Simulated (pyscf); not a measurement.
H₃Si–O–SiH₃ + HF + HF → F–SiH₃ + HO–SiH₃ + HF, a multi-bond step (singlet surface; O–Si, F–H, F–H broken, F–Si, H–O, F–H formed). Single points on ωB97X-D3(BJ)/def2-SVP structures (PySCF, gas phase). Energies in kcal/mol from the separated reactants.

Small-basis levels: PySCF, no dispersion term, spherical d functions. AM1 to PM7: differences of heats of formation from MOPAC, which are fitted to 298 K values and so differ in kind from electronic energies by zero-point and thermal terms. Cost: rough CPU time at the saddle relative to B3LYP/6-31G*, from one job on a shared machine.

| level | barrier | reaction energy | cost |
|---|---|---|---|
| HF/STO-3G | (withheld) | -8.8 | 0.03 |
| HF/6-31G* | 11.0 | -11.0 | 0.09 |
| MP2/6-31G* | -8.7 | -10.9 | 0.1 |
| BP86/6-31G* | -19.8 | -14.2 | 2 |
| B3LYP/3-21G | -55.5 | -13.5 | 0.7 |
| B3LYP/6-31G* | -14.9 | -14.2 | 1 |
| M06-2X/6-31G* | (withheld) | -11.1 | 3 |
| PBE/def2-SVP | -20.7 | -9.6 | 2 |
| B3LYP/def2-SVP | -11.7 | -9.0 | 1 |
| AM1 | 64.5 | -8.8 | – |
| PM3 | 57.4 | -0.8 | – |
| PM7 | 72.7 | -4.2 | – |
| ωB97M-D3(BJ)/def2-TZVP | (withheld) | -6.5 | – |

Question: Fill in the missing entries.

Answer: 
- HF/STO-3G, barrier: -13.4
- M06-2X/6-31G*, barrier: -17.1
- ωB97M-D3(BJ)/def2-TZVP, barrier: -1.0

Against the last row the barrier runs from -54.5 (B3LYP/3-21G) to +73.8 kcal/mol (PM7). ωB97M-D3(BJ)/def2-TZVP has limits of its own. On the reactant side the descent ends in a bound adduct, 15.5 kcal/mol under the separated species and 14.4 kcal/mol under the saddle at ωB97X-D3(BJ)/def2-TZVP. On the product side the descent ends in an adduct with a O–Si contact, 0.3 kcal/mol under the separated species and 4.2 kcal/mol under the saddle at ωB97X-D3(BJ)/def2-TZVP. At ωB97M-D3(BJ) the saddle lies under the separated reactants, which points to a path from their complex (located at ωB97X-D3(BJ) alone). What is counted as broken (O–Si) persists as a longer contact in the product adduct; parting that adduct is a step of its own. One saddle was located; it need not be the lowest between these sides.
